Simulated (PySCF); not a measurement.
Gas-phase reaction: SnH4 + 2 SnCl3 → 2 SnHCl3 + SnH2

Method: PySCF energies plus ideal-gas RRHO corrections (1 bar). † marks an energy on the PBE0/def2-TZVP geometry and frequencies. CCSD(T) freezes the core. Open shells (unrestricted): SnCl3 (multiplicity 2); the rest are closed-shell singlets. Sn: scalar-relativistic def2 core potential, no spin-orbit coupling. SnCl3, SnHCl3, SnH2: computed as isolated molecules; such fragments, hydroxides, amides, oligomers or adducts are transient or little studied in the gas. CCSD(T) isn't extrapolated to the basis-set limit. The harmonic model lacks anharmonicity and excited electronic states, which grow with temperature; levels with a mode under 35 cm⁻¹ are left out. Soft modes under 120 cm⁻¹ make the harmonic entropy rough for SnCl3, SnHCl3.

ΔH° and ΔS° at 298 K: CCSD(T)/def2-SVP† -71 kJ, -10 J/K; HF/def2-TZVP† -36 kJ, -10 J/K; M06-2X/def2-TZVP† -42 kJ, -10 J/K.

Question: With the heat capacities included, give log10 K (1 bar) at 600, 800, 1200, 1400, 2500 K from CCSD(T)/def2-SVP†, HF/def2-TZVP†, M06-2X/def2-TZVP†.

Answer: 
| T (K) | CCSD(T)/def2-SVP† | HF/def2-TZVP† | M06-2X/def2-TZVP† |
|---|---|---|---|
| 600 | 5.7 | 2.6 | 3.2 |
| 800 | 4.2 | 1.9 | 2.3 |
| 1200 | 2.7 | 1.1 | 1.4 |
| 1400 | 2.2 | 0.9 | 1.2 |
| 2500 | 1.1 | 0.4 | 0.5 |
